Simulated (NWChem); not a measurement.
Isomers of C2H6O2Si, each optimised at B3LYP/6-31G* with NWChem, gas phase unless a solvent is named. Flexible species stand in one conformer each, which need not be the lowest. Pople sets run with spherical d functions. Relative energies count from the lowest isomer at each level and are electronic, without zero-point energy, on those geometries.

A: O[C@@H]1[SiH2]OC1
B: [SiH2](C=O)CO
C: O=CCO[SiH3]

### Question
Which isomer is lowest, and do the levels agree? Levels: B3LYP/6-31G*; PBE/def2-TZVP; B3LYP/def2-TZVP; TPSSh/def2-TZVP; CAM-B3LYP/def2-TZVP; PBE0/def2-TZVP.

### Answer
All put C lowest.
| quantity | A | B | C |
|---|---|---|---|
| relative energy, B3LYP/6-31G* (kcal/mol) | 12.7 | 29.8 | 0.0 |
| relative energy, PBE/def2-TZVP (kcal/mol) | 6.2 | 25.0 | 0.0 |
| relative energy, B3LYP/def2-TZVP (kcal/mol) | 10.8 | 28.7 | 0.0 |
| relative energy, TPSSh/def2-TZVP (kcal/mol) | 8.9 | 29.3 | 0.0 |
| relative energy, CAM-B3LYP/def2-TZVP (kcal/mol) | 9.0 | 30.2 | 0.0 |
| relative energy, PBE0/def2-TZVP (kcal/mol) | 4.6 | 27.0 | 0.0 |
